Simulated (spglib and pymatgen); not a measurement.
```cif
data_Dy4Fe4Mn4O20
_chemical_formula_sum 'Dy4 Mn4 Fe4 O20'
_space_group_name_H-M_alt 'Pbam'
_space_group_IT_number 55
_space_group_name_Hall '-P 2 2ab'
_cell_length_a 7.34815
_cell_length_b 8.61102
_cell_length_c 5.79153
_cell_angle_alpha 90.000
_cell_angle_beta 90.000
_cell_angle_gamma 90.000
loop_
_space_group_symop_operation_xyz
  'x, y, z'
  '-x, -y, -z'
  '-x, -y, z'
  'x, y, -z'
  'x+1/2, -y+1/2, -z'
  '-x+1/2, y+1/2, z'
  '-x+1/2, y+1/2, -z'
  'x+1/2, -y+1/2, z'
loop_
_atom_site_label
_atom_site_type_symbol
_atom_site_symmetry_multiplicity
_atom_site_Wyckoff_symbol
_atom_site_fract_x
_atom_site_fract_y
_atom_site_fract_z
_atom_site_occupancy
Dy1 Dy 4 h 0.36602 0.33078 0.50000 1
Mn1 Mn 4 f 0.00000 0.50000 0.25077 1
Fe1 Fe 4 g 0.10712 0.14616 0.00000 1
O1 O 4 h 0.33825 0.05739 0.50000 1
O2 O 4 e 0.00000 0.00000 0.23324 1
O3 O 8 i 0.10586 0.29502 0.25962 1
O4 O 4 g 0.34970 0.07066 0.00000 1
```

With the formal charges Dy +3, Mn +4, Fe +3, O -2, give the electrostatic site potentials and the Ewald energy per formula unit.

Ewald energy -309.67 eV per DyMnFeO5 (-29879 kJ/mol). Potentials: Dy (4h) -31.05 V, Mn (4f) -43.91 V, Fe (4g) -35.37 V, O (4h) 25.31 V, O (4e) 21.92 V, O (8i) 23.99 V, O (4g) 27.02 V (zero of potential: the cell average). This is the point-charge term alone, without repulsion, polarisation or covalency.

The structure is the DFT-relaxed one (GGA, GGA+U or r2SCAN) of Materials Project entry mp-1212984. (spglib and pymatgen; tolerance 0.01 Å.)
